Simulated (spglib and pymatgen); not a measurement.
The cell below is in an arbitrary setting: basis, origin, orientation and order of atoms are not standard.

```xyz
24
Lattice="2.6111 7.4043 -5.9471 -3.9865 3.3152 2.3772 5.5960 17.0790 -0.7475" Properties=species:S:1:pos:R:3 pbc="T T T"
Cu     0.2189     8.0551    -0.3509
Cu    -1.7744     9.7127     0.8376
Ho     1.5204    10.7310    -1.2137
Ho     2.7875    18.5903    -3.2065
Ho     3.4642    23.9930    -2.7631
Ho     1.3629     7.7661    -4.1861
Ho     3.2794    14.4231    -3.4131
Ho     0.5108     4.0541    -0.4384
S      5.4617    19.3428    -3.3387
S      2.3441    13.5319    -0.7551
S     -0.9545     6.3005     0.3907
S      4.3086    16.4573    -4.9479
S     -0.7540    11.5943     0.1872
S     -0.3048    12.2161    -3.0704
S      3.5450    19.7774    -0.6081
S      0.5806     5.5266    -2.7986
S      4.2314    16.6533    -1.6512
S      3.0390    11.5601    -3.3910
S      1.4876    16.7974     0.3895
S      2.8684    21.5122    -3.8702
S      1.2184    16.2969    -3.0632
S     -0.3157     9.0024    -2.3061
Si     0.8662    14.7609     0.1262
Si     2.0671    21.0064     0.2732
```

What is the symmetry of this crystal? Give space group, standard cell and sites.

Hexagonal, point group 6, Pearson symbol hP24; the primitive cell holds 24 atoms. Sites, in one of the equivalent choices of origin:

Space group P6₃ (No. 173); a = 9.849 Å, b = 9.849 Å, c = 5.704 Å, α = 90.00°, β = 90.00°, γ = 120.00°

| atom | site | symmetry | x | y | z |
|---|---|---|---|---|---|
| Ho | 6c | 1 | 0.3573 | 0.2270 | 0.2424 |
| Si | 2b | 3.. | 0.3333 | 0.6667 | 0.3311 |
| Cu | 2a | 3.. | 0.0000 | 0.0000 | 0.1923 |
| S | 6c | 1 | 0.1055 | 0.5825 | 0.4817 |
| S | 6c | 1 | 0.0964 | 0.2592 | 0.2115 |
| S | 2b | 3.. | 0.6667 | 0.3333 | 0.4604 |

Coordinates from mp-17486 of the Materials Project (computed, not measured). By spglib and pymatgen, symprec 0.01 Å.
